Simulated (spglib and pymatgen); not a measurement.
## Y₂Ga₃Cu: a form to analyse

Consider the following.

```
CELL_PARAMETERS angstrom
      4.33368     0.00000     0.00000
     -2.16684     3.75308     0.00000
      0.00000     0.00000     7.28207
ATOMIC_POSITIONS crystal
  Y  0.66667 0.33333 0.76845
  Y  0.66667 0.33333 0.23796
  Ga 0.33333 0.66667 0.01997
  Ga 0.33333 0.66667 0.45770
  Ga 0.00000 0.00000 0.54721
  Cu 0.00000 0.00000 0.96870
```

Problem. What is the symmetry of this crystal? Give space group, standard cell and sites.

Solution. Trigonal, point group 3m, Pearson symbol hP6; the primitive cell holds 6 atoms. Sites, in one of the equivalent choices of origin:

Space group P3m1 (No. 156); a = b = 4.334 Å, c = 7.282 Å, α = β = 90.00°, γ = 120.00°

| atom | site | symmetry | x | y | z |
|---|---|---|---|---|---|
| Y | 1c | 3m. | 0.6667 | 0.3333 | 0.7684 |
| Y | 1c | 3m. | 0.6667 | 0.3333 | 0.2380 |
| Ga | 1b | 3m. | 0.3333 | 0.6667 | 0.0200 |
| Ga | 1b | 3m. | 0.3333 | 0.6667 | 0.4577 |
| Ga | 1a | 3m. | 0.0000 | 0.0000 | 0.5472 |
| Cu | 1a | 3m. | 0.0000 | 0.0000 | 0.9687 |

The structure is the DFT-relaxed one (GGA, GGA+U or r2SCAN) of Materials Project entry mp-1216081. By spglib and pymatgen, symprec 0.01 Å.
